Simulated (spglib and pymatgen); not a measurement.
BiTeIO3: a form to analyse

An unreduced description of a crystal follows.

```cif
data_Bi4I4O12Te4
_chemical_formula_sum 'Bi4 I4 O12 Te4'
_space_group_name_H-M_alt 'P 1'
_space_group_IT_number 1
_cell_length_a 10.73388
_cell_length_b 8.14036
_cell_length_c 12.91061
_cell_angle_alpha 64.787
_cell_angle_beta 33.757
_cell_angle_gamma 59.178
loop_
_space_group_symop_operation_xyz
  'x, y, z'
loop_
_atom_site_label
_atom_site_type_symbol
_atom_site_fract_x
_atom_site_fract_y
_atom_site_fract_z
_atom_site_occupancy
Bi1 Bi 0.81170 0.38229 0.75715 1
Bi2 Bi 0.56180 0.88229 0.00705 1
Bi3 Bi 0.87116 0.90399 0.50705 1
Bi4 Bi 0.12106 0.40399 0.25715 1
I1 I 0.81949 0.35160 0.29379 1
I2 I 0.03999 0.43468 0.79379 1
I3 I 0.86337 0.93468 0.97041 1
I4 I 0.64287 0.85160 0.47041 1
O1 O 0.42583 0.23521 0.98202 1
O2 O 0.22922 0.87136 0.13867 1
O3 O 0.62567 0.73521 0.78218 1
O4 O 0.25703 0.05107 0.28218 1
O5 O 0.94050 0.91492 0.63867 1
O6 O 0.05719 0.55107 0.48202 1
O7 O 0.45364 0.41492 0.12553 1
O8 O 0.74236 0.37136 0.62553 1
O9 O 0.24879 0.61627 0.01511 1
O10 O 0.16805 0.17001 0.51511 1
O11 O 0.51481 0.11627 0.74909 1
O12 O 0.43407 0.67001 0.24909 1
Te1 Te 0.39332 0.42942 0.30802 1
Te2 Te 0.43770 0.35686 0.80802 1
Te3 Te 0.24516 0.92942 0.45618 1
Te4 Te 0.28954 0.85686 0.95618 1
```

Task: Determine the space group and list the independent atoms.

Result: Monoclinic, point group 2/m, Pearson symbol mP24; the primitive cell holds 24 atoms. Sites, in one of the equivalent choices of origin:

Space group P2₁/c (No. 14); a = 9.589 Å, b = 7.174 Å, c = 8.140 Å, α = γ = 90.00°, β = 105.99°

```csv
atom,site,symmetry,x,y,z
Bi,4e,1,0.5953,0.1250,0.3345
Te,4e,1,0.2722,0.3241,0.4859
I,4e,1,0.1398,0.8383,0.3482
O,4e,1,0.6056,0.4934,0.3774
O,4e,1,0.4343,0.3499,0.0264
O,4e,1,0.2904,0.3830,0.2635
```

Structure: Materials Project mp-559332, relaxed with DFT. Analysis: spglib and pymatgen, 0.01 Å.
